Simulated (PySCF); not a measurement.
Gas-phase reaction: CdBr2 + H2 → Cd + 2 HBr

Energies from PySCF, thermal terms from the rigid-rotor harmonic-oscillator model, ideal gas at 1 bar. † marks an energy on the PBE0/def2-TZVP geometry and frequencies; other levels use their own. MP2 and CCSD(T) freeze the core. All species are closed-shell singlets. Cd: scalar-relativistic def2 core potential, no spin-orbit coupling. Br: all electrons, no relativistic terms. MP2 isn't extrapolated to the basis-set limit; its ΔH°(298 K) is 185.0 kJ in def2-SVP and 161.5 kJ in def2-TZVPP. CCSD(T) isn't extrapolated to the basis-set limit; its ΔH°(298 K) is 166.7 kJ in def2-SVP and 154.5 kJ in def2-TZVPP. The harmonic model lacks anharmonicity and excited electronic states, which grow with temperature; levels with a mode under 35 cm⁻¹ are left out. Soft modes under 120 cm⁻¹ make the harmonic entropy rough for CdBr2.

```csv
level,"ΔE electronic, kJ","ΔH°(298 K), kJ","ΔS°(298 K), J/K","ΔG°(1400 K), kJ"
CCSD(T)/def2-SVP†,166,167,124,3
CCSD(T)/def2-TZVPP†,153,154,124,-9
M06-2X/def2-TZVP†,192,193,124,30
MP2/def2-SVP†,184,185,124,22
PBE0/def2-TZVP,172,173,124,10
ωB97M-V/def2-TZVP†,188,189,124,26
```
ΔH° is lowest at CCSD(T)/def2-TZVPP† and highest at M06-2X/def2-TZVP†. No reference value is set beside these.
